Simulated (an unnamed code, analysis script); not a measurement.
# Co/Au/Co(001) trilayer: coupling across the spacer

Do the two magnetic films of a Co/Au/Co(001) trilayer couple parallel or antiparallel, and how does that change with the layers of Au?

Main program and level: unnamed code; PBE, PAW set soft_1.

## 1. The structure

The cell holds 7 atoms: 6 Co and 1 Au. Its edges and angles: a = 2.878 Å, b = 2.878 Å, c = 21.724 Å, α = 90.0°, β = 90.0°, γ = 90.0°. Layers stacked with the in-plane spacing of Au at its bulk volume, at distances that keep each element's bulk volume an atom, 13 Å of vacuum. Vacuum lies along c.

## 2. The first member, parallel

The two films are started parallel, and then antiparallel in the same cell and on the same mesh, so that the energies can be subtracted.

The input, input.yaml:

```yaml
crystal:
  lattice:
    - [2.877925, 0.0, 0.0]
    - [0.0, 2.877925, 0.0]
    - [0.0, 0.0, 21.723717]
  atoms:
    - { symbol: Co, position: [0.0, 0.0, 0.299212], spin: 1.8 }
    - { symbol: Co, position: [0.5, 0.5, 0.360792], spin: 1.8 }
    - { symbol: Co, position: [0.0, 0.0, 0.422372], spin: 1.8 }
    - { symbol: Au, position: [0.5, 0.5, 0.5] }
    - { symbol: Co, position: [0.0, 0.0, 0.577628], spin: 1.8 }
    - { symbol: Co, position: [0.5, 0.5, 0.639208], spin: 1.8 }
    - { symbol: Co, position: [0.0, 0.0, 0.700788], spin: 1.8 }
magnetization:
  spin_polarized: true
kpoints:
  mp_grid: { grid: [20, 20, 1] }
hamiltonian:
  xc: pbe
  pseudopotentials: { kind: paw, paw: { folder: soft_1 } }
scf:
  occupations: { method: fermi_dirac, width: 0.05 }
  max_iter: 120
  convergence: { dr2_threshold: 1.0e-08 }
  lower_state_search: "off"
```

Started as:

```sh
> dft run input.yaml --threads 2 --pin off --max-ram 5120MiB --backend cpu --events-out ev --progress --plain --runs-dir out
```

Numbers of over 12 decimals in the logs are rounded to 6 here.

Log:

```text
Engine: dft, aarch64-unknown-linux-gnu
Pseudopotentials: kind: paw
Pseudopotential: Co, paw, valence charge 17, recommended cutoff 420 eV (normal), soft_1/Co.paw
Pseudopotential: Au, paw, valence charge 19, recommended cutoff 420 eV (normal), soft_1/Au.paw
Functional definition: PBE
  parameter kappa = 0.804
  parameter beta = 0.066725
  exchange = pbe_x(kappa = kappa, mu = beta*pi^2/3)
  correlation = pbe_c(beta = beta)
Crystal: 7 atoms, lattice volume = 179.926 Å³
Basis set: ecut = 420 eV, 3533 PW (Γ)
Bands: 80, of which v1, the nominal top of the filled ones, is band 61 counted from 1 (60 counted from 0)
Symmetry: 16 space group operations
Space group: P4/mmm (ITA 123), of the structure as read, at distance tolerance 5.6e-5 Å
Magnetic group: BNS 123.339 (UNI 999), of the structure as read, at distance tolerance 5.6e-5 Å
k-points: 66 of 400
Non-local potential: Co, projectors of the file, l = 0: 3, l = 1: 2, l = 2: 3, l = 3: 1
Non-local potential: Au, projectors of the file, l = 0: 3, l = 1: 2, l = 2: 2, l = 3: 1
PAW form: soft (Blöchl's): semilocal exchange-correlation on the pseudo side does not see the compensation charge
PAW one-centre angular grid: Co, 590 points (default); XC on 64 Gauss nodes
PAW one-centre angular grid: Au, 590 points (default); XC on 64 Gauss nodes
Initial density: superposition of atomic densities (neutral atoms: chi_scale 0, normalization atom)
Starting moments: Σ|m| = 10.8 μB on 6 of 7 sites
Initial wavefunctions: pseudopotential atomic-orbital guess
Functional: x = pbe(κ = 0.804, μ = 0.219515), c = pbe(β = 0.066725)
SCF iter   1: F=—  HF=-43912.742830 eV  |F-HF|=—  |Δ(HF+E_count)|=         —  Δρ=1.43e-1 (↑8.40e-2 ↓1.43e-1)  dr2=2.23e2  dr2_m=3.55e0  M=7.012 μB ∫|m|=7.319 μB  β_m=0.30  ethr=3.10e-3  ⟨swp⟩=8.0  Hψ=46466  notcnv=0  defer=290
preconditioner: auto → LDOS  [metal: Δε(μ)=0.006 eV  Ē_g=7.982 eV  σ=0.050 eV  W_gap=0.03  n_scr=52 (ndim 8)  ℏωp=22.3 eV  f_vac=0.464  D(μ)=12.39/eV (n_scr^D=144)]
spin=Collinear: LDOS preconditioning applied to the charge; magnetization (m = ρ↑ − ρ↓) channel mixes plain (no charge-response kernel on spin).
SCF iter   2: F=—  HF=-43908.883851 eV  |F-HF|=—  |Δ(HF+E_count)|=    3.86e0  Δρ=9.79e-2 (↑6.81e-2 ↓9.79e-2)  dr2=1.31e2  dr2_m=7.24e-1  M=7.882 μB ∫|m|=8.172 μB  β_m=0.30  ethr=3.10e-3  ⟨swp⟩=2.4  Hψ=15358  notcnv=0  defer=1092
SCF iter   3: F=—  HF=-43905.460924 eV  |F-HF|=—  |Δ(HF+E_count)|=    3.42e0  Δρ=7.13e-2 (↑3.87e-2 ↓7.13e-2)  dr2=3.82e1  dr2_m=2.83e0  M=9.926 μB ∫|m|=10.254 μB  β_m=0.30  ethr=3.10e-3  ⟨swp⟩=4.3  Hψ=23374  notcnv=0  defer=1039
[...]
SCF iter  27: F=—  HF=-43904.481296 eV  |F-HF|=—  |Δ(HF+E_count)|=   4.66e-9  Δρ=4.41e-6 (↑1.09e-6 ↓4.41e-6)  dr2=4.72e-8  dr2_m=5.49e-9  M=10.902 μB ∫|m|=11.819 μB  β_m=0.87  ethr=3.16e-11  ⟨swp⟩=1.6  Hψ=10727  notcnv=0  defer=960
iter 28 met the thresholds in force, and the SCF goes on: an eigenvalue changes by 0.24 meV, over its tolerance of 0.16 meV (output.eigenvalues, Limitations)
SCF iter  28: F=-43904.481296 eV  HF=-43904.481296 eV  |F-HF|=3.74e-9  |Δ(HF+E_count)|=  7.13e-10  Δρ=1.17e-6 (↑6.68e-7 ↓1.17e-6)  dr2=3.91e-9  dr2_m=1.78e-10  M=10.902 μB ∫|m|=11.819 μB  β_m=0.73  ethr=8.26e-12  ⟨swp⟩=2.1  Hψ=26175  notcnv=0
iter 29 met the thresholds in force, and the SCF goes on: an eigenvalue changes by 0.24 meV, over its tolerance of 0.16 meV (output.eigenvalues, Limitations)
SCF iter  29: F=-43904.481296 eV  HF=-43904.481296 eV  |F-HF|=1.75e-9  |Δ(HF+E_count)|=  2.26e-10  Δρ=6.48e-7 (↑2.80e-7 ↓6.48e-7)  dr2=1.74e-9  dr2_m=7.88e-11  M=10.902 μB ∫|m|=11.819 μB  β_m=1.00  ethr=3.23e-12  ⟨swp⟩=1.3  Hψ=24701  notcnv=0
Mixer restart at iter 29: flushing history
SCF iter  30: F=-43904.481290 eV  HF=-43904.481296 eV  |F-HF|=6.30e-6  |Δ(HF+E_count)|=   9.69e-8  Δρ=3.48e-5 (↑4.14e-6 ↓3.48e-5)  dr2=6.55e-6  dr2_m=3.91e-7  M=10.902 μB ∫|m|=11.819 μB  β_m=1.00  ethr=1.44e-12  ⟨swp⟩=3.0  Hψ=20768  notcnv=0  defer=960  κ⁻¹=1.0e0(r=1)
SCF iter  31: F=-43904.481296 eV  HF=-43904.481296 eV  |F-HF|=6.72e-9  |Δ(HF+E_count)|=   9.65e-8  Δρ=1.58e-6 (↑5.13e-7 ↓1.58e-6)  dr2=7.35e-9  dr2_m=5.72e-10  M=10.902 μB ∫|m|=11.819 μB  ethr=1.44e-12  ⟨swp⟩=1.3  Hψ=31995  notcnv=0
SCF 1 converged in 31 iterations: F = -43904.481296 eV  dr2 = 7.35e-9
[...]
SCF converged after 31 iterations
an eigenvalue changed by more than its tolerance at an iteration that met the thresholds in force, so the SCF went on 2 times, its first undamped step at iteration 29: the last check found none over its tolerance
Magnetization: 10.9025 μB (65.9512 up, 55.0488 down)
Absolute magnetization: 11.8291 μB (∫|ρ↑−ρ↓|, with the PAW one-centre terms)
Spin contamination: 0.2374 ħ² per cell (⟨S²⟩ above its minimum at these occupations)
Per-site moments (μB) at R_I (Å): [(1.935254, 1.004570), (1.915161, 1.004570), (1.715544, 1.004570), (0.029399, 1.090208), (1.715544, 1.004570), (1.915161, 1.004570), (1.935254, 1.004570)]
Free energy (F): -43904.481296 eV
Harris-Foulkes:  -43904.481296 eV  (|F-HF|=6.72e-9)
Internal energy: -43904.394113 eV  (E = F + TS)
E sigma→0 (E₀):  -43904.437705 eV
Entropy (-TS):   -0.087183 eV (-12.455 meV/atom)
Fermi energy:    6.713551 eV
--- Per-component energies (eV) ---
  E_band       = -3176.753382
  E_kinetic    = 2318.751664
  E_local      = -179306.003903  (includes V_loc(G=0)·N_el)
  E_nonlocal   = 2714.654661
  E_hartree    = 87897.913876
  E_xc         = -761.452874
  E_vxc        = -963.843819  (∫ρ·V_xc dr)
  E_paw        = -19169.506910  (= ΣΔE_a)
  E_vpaw       = -3736.134727  (= ΣTr[D̂ρ^β])
  E_aug_tail   = 0.001423  (compensation charges beyond the density's cutoff)
  E_ewald      = 62401.247950
  E_smearing   = -0.087183  (= −TS)
  E_closure    = 0.000000  (closes the sum)
  Σ components = -43904.481296   (vs F -43904.481296, Δ=0.00e0)
```

Run time: 2.4 min. Hardware: 2 threads of Arm Neoverse V2, shared host; peak memory 1.3 GiB.

Reading the cycles: dr2 is the Hartree energy of the density residual (eV), the measure of convergence; HF is the Harris–Foulkes estimate of the energy, which meets the free energy F at convergence.

## 3. The first member, antiparallel

input.yaml, the sections that differ from step 2:

```yaml
crystal:
  lattice:
    - [2.877925, 0.0, 0.0]
    - [0.0, 2.877925, 0.0]
    - [0.0, 0.0, 21.723717]
  atoms:
    - { symbol: Co, position: [0.0, 0.0, 0.299212], spin: 1.8 }
    - { symbol: Co, position: [0.5, 0.5, 0.360792], spin: 1.8 }
    - { symbol: Co, position: [0.0, 0.0, 0.422372], spin: 1.8 }
    - { symbol: Au, position: [0.5, 0.5, 0.5] }
    - { symbol: Co, position: [0.0, 0.0, 0.577628], spin: -1.8 }
    - { symbol: Co, position: [0.5, 0.5, 0.639208], spin: -1.8 }
    - { symbol: Co, position: [0.0, 0.0, 0.700788], spin: -1.8 }
# magnetization, kpoints, hamiltonian, scf: as in step 2
```

Log:

```text
[...]
Crystal: 7 atoms, lattice volume = 179.926 Å³
Basis set: ecut = 420 eV, 3533 PW (Γ)
Bands: 80, of which v1, the nominal top of the filled ones, is band 61 counted from 1 (60 counted from 0)
Symmetry: 8 space group operations
[...]
k-points: 66 of 400
[...]
Starting moments: Σ|m| = 10.8 μB on 6 of 7 sites
[...]
Per-site moments (μB) at R_I (Å): [(1.937218, 1.004570), (1.919455, 1.004570), (1.716038, 1.004570), (3.8558770155051125e-7, 1.090208), (-1.716028, 1.004570), (-1.919456, 1.004570), (-1.937221, 1.004570)]
Free energy (F): -43904.416870 eV
[...]
Internal energy: -43904.321209 eV  (E = F + TS)
E sigma→0 (E₀):  -43904.369040 eV
Entropy (-TS):   -0.095660 eV (-13.666 meV/atom)
Fermi energy:    6.721600 eV
[...]
[key lines of the parts left out:]
SCF converged after 33 iterations
Magnetization: 0.0000 μB (60.5000 up, 60.5000 down)
```

The job ended after 4.3 min (2 threads; peak memory 1.3 GiB; 8.6 min of CPU time).

The energy lies 64.4 meV above that of the step before.

## 4. The series

The other members add atomic layers on the same lattice, unrelaxed. With E = −J A m₁·m₂ for unit vectors and the area A = 8.283 Å², J = (E_antiparallel − E_parallel)/2A, and 1 meV/Å² is 16.02 mJ/m²; J > 0 favours parallel films.

```csv
layers of Au,stack,E_AP − E_P (meV),J (mJ/m²),the same difference at zero smearing (meV),"net moment, parallel (μB)"
1,Co3/Au1/Co3,64.43,62.3,68.67,10.90
2,Co3/Au2/Co3,13.73,13.3,13.57,10.89
3,Co3/Au3/Co3,9.83,9.51,10.03,10.87
4,Co3/Au4/Co3,-2.08,-2.01,-2.42,10.84
5,Co3/Au5/Co3,2.76,2.67,2.72,10.86
```

Energies are free energies at a smearing of 0.05 eV; the fifth column extrapolates them to zero smearing.

## 5. What came out

```json
{
 "J of Co3/Au1/Co3": "62.3 mJ/m²",
 "J of Co3/Au2/Co3": "13.3 mJ/m²",
 "J of Co3/Au3/Co3": "9.51 mJ/m²",
 "antiparallel at": "4 spacer layers"
}
```

The films couple antiparallel at 4 layers of Au. The strongest coupling, 62.3 mJ/m², stands at 1. The sign changes 2 times among the points over 1 meV in both columns; no second mesh tests them. All points stand on one mesh and one smearing. Roughness, intermixing and temperature make measured couplings usually far weaker. Only collinear alignments in a 1×1 cell were run, without spin–orbit coupling. All layers keep the spacer's lattice and its square stacking, whatever the magnetic metal's own structure. The atoms were not relaxed. In doubt: the program's search for lower states was switched off, so that the typed alignment is kept; lower states may exist.

[Logs and program files are shortened in this print: banners, set-up blocks, solver, clock and traceback lines can be left out without a mark of their own.]

[Logs are printed without paths, hosts, clocks, repeated set-up lines and the standing remarks that a program may print on its own settings, such as how far it seeks lower states.]

[Hosts, paths, dates, database ids (printed as entryN), source tags and the programs' standing remarks are cut or masked in the printed files.]
